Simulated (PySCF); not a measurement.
Gas-phase reaction: 3 (CH3)2Si ⇌ 3 SiH2 + 2 C3H6 (propylene)

Computed with PySCF (xtb for GFN2) and rigid-rotor harmonic-oscillator thermochemistry at 1 bar. † marks an energy on the PBE0/def2-TZVP geometry and frequencies; other levels use their own. CCSD(T) freezes the core. All species are closed-shell singlets. No R ln 2 is added for the mirror-image form of (CH3)2Si. (CH3)2Si: computed as isolated molecules; such fragments, hydroxides, amides, oligomers or adducts are transient or little studied in the gas. CCSD(T) isn't extrapolated to the basis-set limit; its ΔH°(298 K) is 337.7 kJ in def2-SVP and 394.5 kJ in def2-TZVPP. The harmonic model lacks anharmonicity and excited electronic states, which grow with temperature; levels with a mode under 35 cm⁻¹ are left out. Internal rotation in (CH3)2Si, C3H6 (propylene) is treated as a harmonic vibration of one conformer, which makes the entropy rough.

ΔH° and ΔS° at 298 K: CCSD(T)/def2-SVP† 338 kJ, 260 J/K; CCSD(T)/def2-TZVPP† 394 kJ, 260 J/K; GFN2-xTB 180 kJ, 236 J/K; PBE0/def2-SVP† 419 kJ, 260 J/K; PBE0/def2-TZVP 433 kJ, 260 J/K.

Question: With the heat capacities included, give log10 K (1 bar) at 500, 600, 1000, 1600, 1800 K from CCSD(T)/def2-SVP†, CCSD(T)/def2-TZVPP†, GFN2-xTB, PBE0/def2-SVP†, PBE0/def2-TZVP.

Answer: 
```tsv
T (K)	CCSD(T)/def2-SVP†	CCSD(T)/def2-TZVPP†	GFN2-xTB	PBE0/def2-SVP†	PBE0/def2-TZVP
500	-21.8	-27.7	-6.5	-30.4	-31.8
600	-16.0	-21.0	-3.4	-23.2	-24.4
1000	-4.7	-7.7	2.7	-9.0	-9.7
1600	1.5	-0.4	6.0	-1.2	-1.6
1800	2.6	1.0	6.5	0.2	-0.2
```
